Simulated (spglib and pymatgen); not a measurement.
Simulated powder pattern, Cu Kα, λ = 1.54184 Å (kinematic, ideal powder, no thermal factors, no anomalous dispersion; the 14 strongest lines at most, above 1 %, up to 2θ = 90°):

| 2θ (°) | I/Imax (%) |
|---|---|
| 18.74 | 85 |
| 22.27 | 51 |
| 23.71 | 53 |
| 25.04 | 100 |
| 27.82 | 58 |
| 31.51 | 69 |
| 33.93 | 30 |
| 34.76 | 96 |
| 36.89 | 35 |
| 38.88 | 43 |
| 40.82 | 27 |
| 40.86 | 33 |
| 42.50 | 29 |
| 44.89 | 34 |

Q: Pick the candidate that matches the pattern.
A. LaCN2F, Cmcm (No. 63), a = 3.8980 Å, b = 8.7761 Å, c = 7.8663 Å, α = β = γ = 90.00°
B. La2CN3Cl, Cmmm (No. 65), a = 9.6661 Å, b = 13.4743 Å, c = 3.9593 Å, α = β = γ = 90.00°
C. Ce2CN3Cl, Cmmm (No. 65), a = 9.3942 Å, b = 13.3042 Å, c = 3.9166 Å, α = β = γ = 90.00°
D. LaCN2Cl, P2₁/m (No. 11), a = 5.3636 Å, b = 4.0385 Å, c = 7.6298 Å, α = γ = 90.00°, β = 100.34°

A: D, LaCN2Cl, P2₁/m (No. 11), a = 5.3636 Å, b = 4.0385 Å, c = 7.6298 Å, α = γ = 90.00°, β = 100.34°

Other candidates: LaCN2F, DFT-relaxed, Materials Project mp-556405; La2CN3Cl, DFT-relaxed, Materials Project mp-567756; Ce2CN3Cl, DFT-relaxed, Materials Project mp-1213870.

Structure: Materials Project mp-567373, relaxed with DFT. Worked out with spglib and pymatgen to 0.01 Å.
